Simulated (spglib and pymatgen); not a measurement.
A powder of Cs(WO3)2 is cubic.

Simulated powder pattern, Cu Kα, λ = 1.54184 Å (kinematic, ideal powder, no thermal factors, no anomalous dispersion; the 18 strongest lines at most, above 1 %, up to 2θ = 90°):

```tsv
2θ (°)	I/Imax (%)
14.81	29
24.30	13
28.57	100
29.87	51
34.63	5.9
45.49	35
49.78	39
52.23	5.2
56.14	4.9
58.41	15
59.15	24
64.19	4.0
67.67	3.7
69.71	25
73.06	6.3
80.24	11
80.88	9.9
83.44	4.1
```

Assign Miller indices and find the cell.

With 1/d² = (h² + k² + l²)/a², the values of sin²θ stand in the ratios 3 : 8 : 11 : 12 : 16 : 27 : 32 : 35 : 40 : 43 : 44 : 51 : 56 : 59 : 64 : 75 : 76 : 80. Centring F, a = 10.3613 Å, b = 10.3613 Å, c = 10.3613 Å, α = 90.00°, β = 90.00°, γ = 90.00°. Lines: 14.81° (111), 24.30° (220), 28.57° (311), 29.87° (222), 34.63° (400), 45.49° (511)+(333), 49.78° (440), 52.23° (531), 56.14° (620), 58.41° (533), 59.15° (622), 64.19° (551)+(711), 67.67° (642), 69.71° (731)+(553), 73.06° (800), 80.24° (751)+(555), 80.88° (662), 83.44° (840). The structure behind the pattern has space group Fd-3m, origin choice 1 (No. 227); the lines alone need not fix it.

Structure: Materials Project mp-21857, relaxed with DFT. (spglib and pymatgen; tolerance 0.01 Å.)
